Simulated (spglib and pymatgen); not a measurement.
# Lu5Ge3C in P6₃/mcm

Space group P6₃/mcm (No. 193); a = b = 8.236 Å, c = 6.277 Å, α = β = 90.00°, γ = 120.00°

```tsv
atom	site	symmetry	x	y	z
Lu	4d	3.2	0.3333	0.6667	0.0000
Lu	6g	m2m	0.2190	0.2190	0.7500
Ge	6g	m2m	0.4088	0.4088	0.2500
C	2b	-3.m	0.0000	0.0000	0.0000
```

Task: Generate every atomic position in the conventional cell.

Result: 18 atoms, in fractional coordinates:

| atom | x | y | z |
|---|---|---|---|
| Lu | 0.3333 | 0.6667 | 0.0000 |
| Lu | 0.3333 | 0.6667 | 0.5000 |
| Lu | 0.6667 | 0.3333 | 0.0000 |
| Lu | 0.6667 | 0.3333 | 0.5000 |
| Lu | 0.0000 | 0.2190 | 0.2500 |
| Lu | 0.0000 | 0.7810 | 0.7500 |
| Lu | 0.2190 | 0.0000 | 0.2500 |
| Lu | 0.2190 | 0.2190 | 0.7500 |
| Lu | 0.7810 | 0.0000 | 0.7500 |
| Lu | 0.7810 | 0.7810 | 0.2500 |
| Ge | 0.0000 | 0.4088 | 0.7500 |
| Ge | 0.0000 | 0.5912 | 0.2500 |
| Ge | 0.4088 | 0.0000 | 0.7500 |
| Ge | 0.4088 | 0.4088 | 0.2500 |
| Ge | 0.5912 | 0.0000 | 0.2500 |
| Ge | 0.5912 | 0.5912 | 0.7500 |
| C | 0.0000 | 0.0000 | 0.0000 |
| C | 0.0000 | 0.0000 | 0.5000 |

The structure is the DFT-relaxed one (GGA, GGA+U or r2SCAN) of Materials Project entry mp-1105603. Analysis: spglib and pymatgen, 0.01 Å.
